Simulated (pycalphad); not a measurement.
CALPHAD calculation (pycalphad, COST 507 light-alloy database (1999)), 1 atm. The database dates from 1999; later assessments differ in places, in temperatures and in the compounds included. Kinetics are ignored, which matters at the lower temperatures.

Ti-96.87Nb (wt.%): equilibrium cooling sequence

| T (°C) | phases above | phases below |
|---|---|---|
| 2419.6 | liquid | bcc + liquid |
| 2376.9 | bcc + liquid | bcc |
| 403.2 | bcc | bcc + hcp |

Changes were sought between steps of 100 K, so a narrower field can be missed.
